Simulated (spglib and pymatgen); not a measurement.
```cif
data_H2Fe4Na2O16P4
_chemical_formula_sum 'Na2 Fe4 H2 P4 O16'
_space_group_name_H-M_alt 'P-1'
_space_group_IT_number 2
_space_group_name_Hall '-P 1'
_cell_length_a 5.25544
_cell_length_b 8.91455
_cell_length_c 9.02907
_cell_angle_alpha 94.876
_cell_angle_beta 100.373
_cell_angle_gamma 104.846
loop_
_atom_site_label
_atom_site_type_symbol
_atom_site_symmetry_multiplicity
_atom_site_Wyckoff_symbol
_atom_site_fract_x
_atom_site_fract_y
_atom_site_fract_z
_atom_site_occupancy
Na1 Na 2 i 0.38830 0.17090 0.67830 1
Fe1 Fe 2 i 0.21800 0.10730 0.25380 1
Fe2 Fe 2 i 0.68740 0.38470 0.11280 1
H1 H 2 i 0.04820 0.65080 0.34420 1
P1 P 2 i 0.83110 0.22960 0.42010 1
P2 P 2 i 0.09530 0.24920 0.93470 1
O1 O 2 i 0.09380 0.17940 0.44110 1
O2 O 2 i 0.28610 0.25620 0.09300 1
O3 O 2 i 0.58330 0.08950 0.35280 1
O4 O 2 i 0.06000 0.09150 0.83820 1
O5 O 2 i 0.15970 0.63180 0.66910 1
O6 O 2 i 0.17640 0.72670 0.04380 1
O7 O 2 i 0.24970 0.37990 0.85240 1
O8 O 2 i 0.21070 0.72210 0.41120 1
```

Q: Compute the powder pattern for neutron radiation (λ = 1.5401 Å).

A: Simulated powder pattern, neutron, λ = 1.5401 Å (kinematic, ideal powder, no thermal factors, coherent scattering alone; the 30 strongest lines at most, above 1 %, up to 2θ = 90°):

```csv
2θ (°),d (Å),I/Imax (%),hkl
10.04,8.797,29,(001)
10.35,8.535,21,(010)
15.41,5.742,100,(011)
19.47,4.555,84,(-1 1 1)
20.79,4.267,60,(020)
21.39,4.150,48,(0 -1 2)
25.33,3.513,21,(-1 1 2)
27.00,3.299,59,(0 -2 2)
28.86,3.090,79,(1 -1 2)
30.48,2.930,40,(-1 2 2)
31.15,2.868,50,(120)
31.66,2.823,44,(0 -3 1)+(1 -2 2)
36.13,2.484,38,(200)
36.43,2.464,23,(2 -2 0)
37.61,2.389,24,(1 -1 3)
42.94,2.104,25,(-1 4 1)
49.84,1.828,29,(212)
49.96,1.823,26,(042)
51.27,1.780,68,(-1 0 5)+(1 4 -2)
53.32,1.716,22,(-1 4 3)
55.38,1.657,28,(230)
56.22,1.634,23,(034)
56.77,1.620,21,(-1 2 5)
58.81,1.568,24,(301)
59.76,1.546,24,(2 -1 4)
60.95,1.518,23,(-3 3 3)
60.97,1.518,59,(1 5 -1)
61.53,1.506,21,(3 -1 2)
75.32,1.260,24,(135)
83.86,1.152,21,(4 1 -4)
```

Structure: Materials Project mp-1193301, relaxed with DFT. By spglib and pymatgen, symprec 0.01 Å.
